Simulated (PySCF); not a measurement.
Gas-phase reaction: 2 TiCl4 + N2H2 + 2 H → 2 TiCl3NH2 + Cl2

Energies from PySCF, thermal terms from the rigid-rotor harmonic-oscillator model, ideal gas at 1 bar. † marks an energy on the PBE0/def2-TZVP geometry and frequencies. MP2 freezes the core. Open shells (unrestricted): H (multiplicity 2); the rest are closed-shell singlets. TiCl3NH2: computed as isolated molecules; such fragments, hydroxides, amides, oligomers or adducts are transient or little studied in the gas. MP2 isn't extrapolated to the basis-set limit.

PBE/def2-TZVP† gives ΔH°(298 K) = -397 kJ.

Question: What do MP2/def2-TZVPP†, ωB97X-V/def2-TZVP†, PBE0/def2-SVP† give?

Answer: MP2/def2-TZVPP†: -381 kJ; ωB97X-V/def2-TZVP†: -425 kJ; PBE0/def2-SVP†: -391 kJ. For scale, ΔH°(298 K) is -397 kJ at this level, -428 kJ at ωB97M-V/def2-TZVP†, and runs from -477 to -314 kJ over the 17 levels computed.
